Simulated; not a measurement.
Species: AlH₂, net charge -1, singlet state. 
Structure (B3LYP-D3(BJ)/def2-TZVP minimum search):
```
Al
H 1 1.7032
H 1 1.7032 2 92.82
```
Charge -1, spin multiplicity 1.

Basis-set convergence of Hartree-Fock and CCSD(T) correlation energies (hartree) with the program. Valence correlation only, unless marked. No spin-orbit coupling. Non-relativistic.

The Hartree-Fock reference is unstable (checked in the largest basis), which strains HF and MP2. 

| basis | functions | E(HF) | E(corr, CCSD(T)) |
|---|---|---|---|
| def2-SVPD | 40 | -242.94431 | -0.11306 |
| def2-TZVPPD | 82 | -243.03105 | -0.12672 |
| def2-QZVPPD | 142 | -243.03962 | -0.13057 |

Extrapolating the two largest sets (X = 3 and 4) as X^-3: E(corr) = (64·(-0.13057) - 27·(-0.12672))/37 = -0.1334 Eh, an estimate of the basis-set limit. The largest set recovers 97.9 % of it, the smallest 84.8 %.
